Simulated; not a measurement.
# NaSnI3 (cubic perovskite) (Pm-3m): converging the G0W0 gap

Wanted: a G0W0 gap for NaSnI3 (cubic perovskite) (Pm-3m) that is converged in bands and cutoff, or an estimate of the limit.

Calculated with an electronic-structure code; G0W0 on PBE, plane waves, PAW.

## (1) The structure

It takes space group Pm-3m (No. 221, cubic). The conventional cell has a = 6.252 Å, b = 6.252 Å, c = 6.252 Å, α = 90.00°, β = 90.00°, γ = 90.00°. Nearest to Na lie 12 I at 4.42 Å. Nearest to Sn lie 6 I at 3.13 Å. I has 2 Sn at 3.13 Å nearest. It derives from NaSnBr3. Farther neighbours and most contacts between anions are not listed.

The structure was relaxed with PBE-D3(BJ). The runs that relaxed it are not among those shown. Spin-orbit coupling is left out unless a step names it. The default PAW set here is soft_2. Its files were made with PBE.

## (2) 184 empty bands, screening to 48 eV

Now the one-shot GW correction: screening in the RPA, then the self-energy of the levels asked for.

Contents of input.yaml:

```yaml
crystal:
  lattice:
    - [6.2515063467, 0.0, 0.0]
    - [0.0, 6.2515063467, 0.0]
    - [0.0, 0.0, 6.2515063467]
  atoms:
    - { symbol: Na, position: [0.0, 0.0, 0.0] }
    - { symbol: Sn, position: [0.5, 0.5, 0.5] }
    - { symbol: I, position: [0.5, 0.5, 0.0] }
    - { symbol: I, position: [0.5, 0.0, 0.5] }
    - { symbol: I, position: [0.0, 0.5, 0.5] }
kpoints:
  mp_grid: { grid: [2, 2, 2] }
hamiltonian:
  xc: pbe
scf:
  occupations: { method: fixed }
gw:
  n_empty_bands: 184
  ecut_chi: 48
  qp_bands: [v2, c2]
  qp_kpoints: band_edges
  screening: { model: contour_deformation }
```

Command:

```
dft run input.yaml --threads 4 --pin off --max-ram 17510MiB --backend cpu --events-out ev --progress --plain --runs-dir out
```

Numbers of over 12 decimals in the logs are rounded to 6 here.

Output:

```text
Engine: dft, aarch64-unknown-linux-gnu
Pseudopotentials: kind: paw
Pseudopotential: Na, paw, valence charge 9, recommended cutoff 420 eV (normal), Na.paw
Pseudopotential: Sn, paw, valence charge 14, recommended cutoff 420 eV (normal), Sn.paw
Pseudopotential: I, paw, valence charge 17, recommended cutoff 420 eV (normal), I.paw
Functional definition: PBE
  parameter kappa = 0.804
  parameter beta = 0.066725
  exchange = pbe_x(kappa = kappa, mu = beta*pi^2/3)
  correlation = pbe_c(beta = beta)
Crystal: 5 atoms, lattice volume = 244.317 Å³
Basis set: ecut = 420 eV, 4801 PW (Γ)
Bands: 45, of which v1, the nominal top of the filled ones, is band 37 counted from 1 (36 counted from 0)
Symmetry: 48 space group operations
Space group: Pm-3m (ITA 221), of the structure as read, at distance tolerance 6.3e-5 Å
k-points: 4 of 8
Non-local potential: Na, projectors of the file, l = 0: 3, l = 1: 2, l = 2: 1
Non-local potential: Sn, projectors of the file, l = 0: 2, l = 1: 2, l = 2: 2, l = 3: 2
Non-local potential: I, projectors of the file, l = 0: 2, l = 1: 2, l = 2: 2, l = 3: 2
PAW form: soft (Blöchl's): semilocal exchange-correlation on the pseudo side does not see the compensation charge
PAW one-centre angular grid: Na, 110 points (default); XC on 64 Gauss nodes
PAW one-centre angular grid: Sn, 590 points (default); XC on 64 Gauss nodes
PAW one-centre angular grid: I, 590 points (default); XC on 64 Gauss nodes
Initial density: superposition of atomic densities (neutral atoms: chi_scale 0, normalization atom), corrected by the library's trained network
Initial wavefunctions: pseudopotential atomic-orbital guess
Functional: x = pbe(κ = 0.804, μ = 0.219515), c = pbe(β = 0.066725)
SCF iter   1: F=—  HF=-30051.658089 eV  |F-HF|=—  |Δ(HF+E_count)|=         —  Δρ=4.34e-3  dr2=9.03e-2  ethr=1.77e-3  ⟨swp⟩=5.2  Hψ=624  notcnv=0  defer=19
preconditioner: auto → Resta (q_TF=auto, 2.236 Å⁻¹)  ε∞=2.9  [insulator: Δε(μ)=0.420 eV  Ē_g=8.680 eV  n_scr=32 (ndim 8)  ℏωp=12.1 eV  f_vac=0.290  ε∞_Penn≈2.9]
SCF iter   2: F=—  HF=-30051.638131 eV  |F-HF|=—  |Δ(HF+E_count)|=   2.00e-2  Δρ=2.30e-3  dr2=2.32e-2  ethr=1.22e-4  ⟨swp⟩=3.0  Hψ=266  notcnv=0  defer=22
SCF iter   3: F=—  HF=-30051.633386 eV  |F-HF|=—  |Δ(HF+E_count)|=   4.75e-3  Δρ=3.73e-4  dr2=7.65e-4  ethr=3.13e-5  ⟨swp⟩=3.2  Hψ=283  notcnv=0  defer=21
SCF iter   4: F=—  HF=-30051.633396 eV  |F-HF|=—  |Δ(HF+E_count)|=   1.05e-5  Δρ=1.07e-4  dr2=1.05e-4  ethr=1.03e-6  ⟨swp⟩=2.2  Hψ=277  notcnv=0  defer=21
SCF iter   5: F=—  HF=-30051.633414 eV  |F-HF|=—  |Δ(HF+E_count)|=   1.80e-5  Δρ=3.38e-5  dr2=7.84e-6  ethr=1.41e-7  ⟨swp⟩=2.0  Hψ=224  notcnv=0  defer=21
SCF iter   6: F=—  HF=-30051.633417 eV  |F-HF|=—  |Δ(HF+E_count)|=   2.99e-6  Δρ=1.69e-5  dr2=6.35e-7  ethr=1.06e-8  ⟨swp⟩=2.0  Hψ=317  notcnv=0  defer=21
SCF iter   7: F=-30051.633418 eV  HF=-30051.633418 eV  |F-HF|=1.06e-8  |Δ(HF+E_count)|=   1.64e-7  Δρ=5.38e-6  dr2=5.80e-8  ethr=1.35e-10  ⟨swp⟩=14.2  Hψ=899  notcnv=0
SCF 1 converged in 7 iterations: F = -30051.633418 eV  dr2 = 5.80e-8
  greatest PAW one-centre occupation: 0.999 electrons in one spin orbital (limit 2), on the Na atom at site 0 (counted from 0), in its partial waves of l = 0
NSCF: frozen V_eff on 4 k-points
G₀W₀ screening: q 1/4
[... further progress lines ...]
SCF converged after 7 iterations
Free energy (F): -30051.633418 eV
Harris-Foulkes:  -30051.633418 eV  (|F-HF|=1.06e-8)
Internal energy: -30051.633418 eV  (E = F + TS)
E sigma→0 (E₀):  -30051.633418 eV
Fermi energy:    3.897560 eV
--- Per-component energies (eV) ---
  E_band       = -1681.933442
  E_kinetic    = 871.079530
  E_local      = -10156.469604  (includes V_loc(G=0)·N_el)
  E_nonlocal   = -189.725717
  E_hartree    = 4981.274665
  E_xc         = -805.925075
  E_vxc        = -531.333680  (∫ρ·V_xc dr)
  E_paw        = -18843.913156  (= ΣΔE_a)
  E_vpaw       = -1638.020648  (= ΣTr[D̂ρ^β])
  E_aug_tail   = -0.000065  (compensation charges beyond the density's cutoff)
  E_ewald      = -5907.953997
  E_smearing   = -0.000000  (= −TS)
  E_closure    = 0.000000  (closes the sum)
  Σ components = -30051.633418   (vs F -30051.633418, Δ=0.00e0)
--- Band table (eV) ---
  k-point 0: bands = [... 33 lower, 1.8077, 1.8707, 1.8707, 1.8707, 4.7995, 8.1001, 8.1001, 8.1001, ... 4 higher]
  k-point 1: bands = [... 33 lower, 1.6829, 1.8573, 1.8573, 2.4210, 4.8650, 6.0920, 6.9238, 8.1792, ... 4 higher]
  k-point 2: bands = [... 33 lower, 1.5356, 1.5623, 2.3749, 3.1763, 4.6635, 4.6635, 5.9774, 7.7780, ... 4 higher]
  k-point 3: bands = [... 33 lower, 2.3826, 2.3826, 2.3826, 3.8976, 4.2392, 4.2392, 4.2392, 5.1845, ... 4 higher]
--- G₀W₀: contour deformation, 8 samples at zero and on the imaginary axis and 2 off it, 8 q-points, 184 empty bands' worth ---
  eigenvalues of the whole cell's RPA ε∞ on this k-mesh (on a slab, of 1 + 4πα/V) = 287.5835, 287.5835, 287.5835; static W/v taken at q = 0 is 0.003477
  gw.qp_kpoints: band_edges: 4 of 4 stored k-points solved, in 1 pass; an edge of the gap read off the rows below is read off those points alone
    ik  band        ε_KS         Σx   Σc(E_QP)       V_xc       Z   E_QP_lin       E_QP  E_QP is
     0    36      1.8707   -16.8107     2.7293   -13.7217  0.7155     1.5049     1.5110  root
     0    37      1.8707   -16.8107     2.7293   -13.7217  0.7155     1.5049     1.5110  root
     0    38      4.7995    -2.4871    -3.1285    -5.6978  0.7874     4.8820     4.8816  root
     0    39      8.1001    -4.0258    -3.6925    -7.7990  0.7566     8.1811     8.1808  root
     1    36      1.8573   -16.9022     2.7909   -13.7302  0.7140     1.4686     1.4763  root
     1    37      2.4210   -17.2880     2.1819   -14.9776  0.7246     2.2918     2.2925  root
     1    38      4.8650    -6.9002    -3.5866   -10.8703  0.7406     5.2552     5.2483  root
     1    39      6.0920    -4.9866    -3.2440    -8.6229  0.7627     6.4920     6.4842  root
     2    36      2.3749   -17.4499     2.7067   -14.4129  0.7225     2.0391     2.0447  root
     2    37      3.1763   -17.1559     1.8122   -15.3120  0.7350     3.1445     3.1445  root
     2    38      4.6635    -8.0607    -3.5194   -11.9872  0.7373     5.0782     5.0705  root
     2    39      4.6635    -8.0607    -3.5194   -11.9872  0.7373     5.0782     5.0705  root
     3    36      2.3826   -17.4748     2.7057   -14.4406  0.7226     2.0487     2.0541  root
     3    37      3.8976   -17.1177     1.5117   -15.6657  0.7407     3.9571     3.9573  root
     3    38      4.2392    -7.6850    -3.4879   -11.5518  0.7426     4.6240     4.6180  root
     3    39      4.2392    -7.6850    -3.4879   -11.5518  0.7426     4.6240     4.6180  root
```

Wall time 11 s (4 threads of Arm Neoverse V1, shared host); peak memory 1.1 GiB.

This step gave:

* bands summed: 221
* RPA ε∞ on this mesh (eigenvalues): 287.6, 287.6, 287.6
* plane waves in the screening matrix: 179
* q-points in the mesh: 8
* G0W0 gap on the mesh: 0.6607 eV
* k of the valence top: -0.5, -0.5, -0.5
* k of the conduction bottom: -0.5, -0.5, -0.5
* starting gap on the mesh: 0.3416 eV
* Z at the valence top: 0.7407
* Z at the conduction bottom: 0.7426
* least direct G0W0 gap on the computed points: 0.6607 eV

The gap on the mesh goes from 0.34 eV to 0.66 eV, a correction of +0.32 eV. Between the two edge states, bare exchange in place of the xc potential would open the gap by 5.32 eV, and correlation takes back 5.00 eV.

## (3) 729 empty bands, screening to 120 eV

Bands and screening cutoff are moved together, since each hides the error of the other.

input.yaml: that of step 2 with these lines changed.

```diff
@@ -18,4 +18,4 @@
 gw:
-  n_empty_bands: 184
-  ecut_chi: 48
+  n_empty_bands: 729
+  ecut_chi: 120.0
   qp_bands: [v2, c2]
```

Output:

```text
[...]
Crystal: 5 atoms, lattice volume = 244.317 Å³
Basis set: ecut = 420 eV, 4801 PW (Γ)
Bands: 45, of which v1, the nominal top of the filled ones, is band 37 counted from 1 (36 counted from 0)
Symmetry: 48 space group operations
[...]
k-points: 4 of 8
[...]
SCF iter   1: F=—  HF=-30051.658089 eV  |F-HF|=—  |Δ(HF+E_count)|=         —  Δρ=4.34e-3  dr2=9.03e-2  ethr=1.77e-3  ⟨swp⟩=5.2  Hψ=624  notcnv=0  defer=19
[...]
SCF iter   7: F=-30051.633418 eV  HF=-30051.633418 eV  |F-HF|=1.06e-8  |Δ(HF+E_count)|=   1.64e-7  Δρ=5.38e-6  dr2=5.80e-8  ethr=1.35e-10  ⟨swp⟩=14.2  Hψ=899  notcnv=0
SCF 1 converged in 7 iterations: F = -30051.633418 eV  dr2 = 5.80e-8
[...]
NSCF: frozen V_eff on 4 k-points
G₀W₀ screening: q 1/4
[... further progress lines ...]
SCF converged after 7 iterations
Free energy (F): -30051.633418 eV
[...]
Internal energy: -30051.633418 eV  (E = F + TS)
E sigma→0 (E₀):  -30051.633418 eV
Fermi energy:    3.897560 eV
[...]
--- Band table (eV) ---
  k-point 0: bands = [... 33 lower, 1.8077, 1.8707, 1.8707, 1.8707, 4.7995, 8.1001, 8.1001, 8.1001, ... 4 higher]
  k-point 1: bands = [... 33 lower, 1.6829, 1.8573, 1.8573, 2.4210, 4.8650, 6.0920, 6.9238, 8.1792, ... 4 higher]
  k-point 2: bands = [... 33 lower, 1.5356, 1.5623, 2.3749, 3.1763, 4.6635, 4.6635, 5.9774, 7.7780, ... 4 higher]
  k-point 3: bands = [... 33 lower, 2.3826, 2.3826, 2.3826, 3.8976, 4.2392, 4.2392, 4.2392, 5.1845, ... 4 higher]
[...]
bands read: the sum over 766 bands ends inside a degenerate multiplet in 1 slot, whose members it reads at an even weight; the widest, k=0: bands 766 to 768 (counted from 1) at 1/3 each
[...]
0    36      1.8707   -16.8107     2.3384   -13.7217  0.7100     1.0820     1.1201  root
     0    37      1.8707   -16.8107     2.3384   -13.7217  0.7100     1.0820     1.1201  root
     0    38      4.7995    -2.4871    -3.2134    -5.6978  0.7870     4.7968     4.7968  root
     0    39      8.1001    -4.0258    -3.8558    -7.7990  0.7547     8.0178     8.0175  root
     1    36      1.8573   -16.9022     2.4040   -13.7302  0.7088     1.0464     1.0893  root
     1    37      2.4210   -17.2880     1.7075   -14.9776  0.7194     1.7965     1.8180  root
     1    38      4.8650    -6.9002    -3.8968   -10.8703  0.7386     4.9384     4.9382  root
     1    39      6.0920    -4.9866    -3.4620    -8.6229  0.7605     6.2676     6.2663  root
[...]
3    36      2.3826   -17.4748     2.2747   -14.4406  0.7168     1.5847     1.6232  root
     3    37      3.8976   -17.1177     0.9440   -15.6657  0.7351     3.3786     3.3895  root
     3    38      4.2392    -7.6850    -3.8169   -11.5518  0.7407     4.2892     4.2890  root
     3    39      4.2392    -7.6850    -3.8169   -11.5518  0.7407     4.2892     4.2890  root
```

The job ended after 2 min (4 threads; peak memory 4.3 GiB).

This step gave:

* bands summed: 766
* RPA ε∞ on this mesh (eigenvalues): 286.4, 286.4, 286.4
* plane waves in the screening matrix: 739
* q-points in the mesh: 8
* G0W0 gap on the mesh: 0.8996 eV
* k of the valence top: -0.5, -0.5, -0.5
* k of the conduction bottom: -0.5, -0.5, -0.5
* starting gap on the mesh: 0.3416 eV
* Z at the valence top: 0.7351
* Z at the conduction bottom: 0.7407
* least direct G0W0 gap on the computed points: 0.8996 eV

Against the run with 2×2×2 mesh, 184 empty bands, screening to 48 eV, the gap moves by +0.24 eV.

## (4) The runs together

Times are wall times on 4 threads of Arm Neoverse V1, shared host, good to a factor of about two.

```csv
mesh,files,frequency,bands summed,cutoff (eV),start (eV),G0W0 (eV),time,host memory (GiB)
2×2×2,default PAW,contour deformation,221,48,0.342,0.661,11 s,1.1
2×2×2,default PAW,contour deformation,766,120,0.342,0.900,2 min,4.3
```

The parts of the quasiparticle energy at the two band edges (eV; QP = start + Σx + Σc − Vxc):

```csv
run,edge,start,Σx,Σc,Vxc,Z,QP
221 bands,valence top,3.90,-17.12,1.51,-15.67,0.74,3.96
221 bands,conduction bottom,4.24,-7.68,-3.49,-11.55,0.74,4.62
766 bands,valence top,3.90,-17.12,0.94,-15.67,0.74,3.39
766 bands,conduction bottom,4.24,-7.68,-3.82,-11.55,0.74,4.29
```

## (5) Results

```json
{
 "221 bands, 48 eV": "0.661 eV",
 "766 bands, 120 eV": "0.900 eV",
 "estimated limit in bands and cutoff": "1.00 eV",
 "mesh and start": "2×2×2, PBE"
}
```

In words: A line in one over the bands through the two rungs gives 1.00 eV, +0.10 eV from the top rung; with two points alone it is an unchecked estimate. The rungs stand 0.34 eV (221 bands) and 0.10 eV (766 bands) from it. From 221 to 766 bands the gap moves by +0.24 eV while the time grows 11-fold. Σc changes by −0.57 eV at the valence top and −0.33 eV at the conduction bottom, so the levels themselves move more than the gap between them. The 2×2×2 mesh is coarse for this cell (its supercell is 13 Å along the shortest edge). The RPA ε∞ on it, from the PBE start, is 286.44; such meshes misread the long-range screening, most where the gap is narrow. This is the ideal cubic cell; many perovskites, halides above all, are cubic only on average, and local tilts or off-centring can widen the gap. On this mesh the RPA ε∞ passes 90, more than nearly any semiconductor shows; a coarse mesh does this where one point with a narrow direct gap carries much weight. The screening is then too strong, and the G0W0 gap should not be taken as the material's. The many-body steps are scalar-relativistic: spin-orbit coupling is not in them.

[Paths, hosts, dates, memory and timing lines, banners, echoed tables and standing remarks are left out of the program output.]

[Logs are printed without paths, hosts, clocks, repeated set-up lines and the standing remarks that a program may print on its own settings, such as how far it seeks lower states.]

[Runs of the session that timed out or met a known fault of the program may be left out.]

[Cells called generated may have been cut or substituted from an entry of the Crystallography Open Database or the Materials Project.]

[Hosts, paths, dates, database ids (printed as entryN), source tags and the programs' standing remarks are cut or masked in the printed files.]
